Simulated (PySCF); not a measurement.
Gas-phase reaction: GeH2 + Br2 = GeBr2 + H2

Method: PySCF energies (xtb for GFN2) plus ideal-gas RRHO corrections (1 bar). † marks an energy on the PBE0/def2-TZVP geometry and frequencies; other levels use their own. MP2 freezes the core. 6-31G* has spherical d functions here. All species are closed-shell singlets. B3LYP is the form with VWN-RPA correlation. Br, Ge: all electrons, no relativistic terms. GeH2: computed as isolated molecules; such fragments, hydroxides, amides, oligomers or adducts are transient or little studied in the gas. MP2 isn't extrapolated to the basis-set limit.

```json
[
 {"level": "B3LYP/6-31G*", "ΔH°(298 K), kJ": "…"},
 {"level": "BLYP/def2-TZVP†", "ΔH°(298 K), kJ": "-349"},
 {"level": "GFN2-xTB", "ΔH°(298 K), kJ": "…"},
 {"level": "HF/6-31G*", "ΔH°(298 K), kJ": "…"},
 {"level": "HF/def2-TZVP†", "ΔH°(298 K), kJ": "…"},
 {"level": "MP2/def2-TZVPP†", "ΔH°(298 K), kJ": "-374"},
 {"level": "PBE/def2-TZVP†", "ΔH°(298 K), kJ": "-357"},
 {"level": "PBE0/def2-QZVP†", "ΔH°(298 K), kJ": "-350"},
 {"level": "PBE0/def2-TZVP", "ΔH°(298 K), kJ": "-354"},
 {"level": "r2SCAN/def2-TZVP†", "ΔH°(298 K), kJ": "-371"},
 {"level": "ωB97X-V/def2-TZVP†", "ΔH°(298 K), kJ": "-346"}
]
```

Q: What belongs in the gaps?

A: 
- B3LYP/6-31G*, ΔH°(298 K), kJ: -353
- GFN2-xTB, ΔH°(298 K), kJ: -323
- HF/6-31G*, ΔH°(298 K), kJ: -331
- HF/def2-TZVP†, ΔH°(298 K), kJ: -336
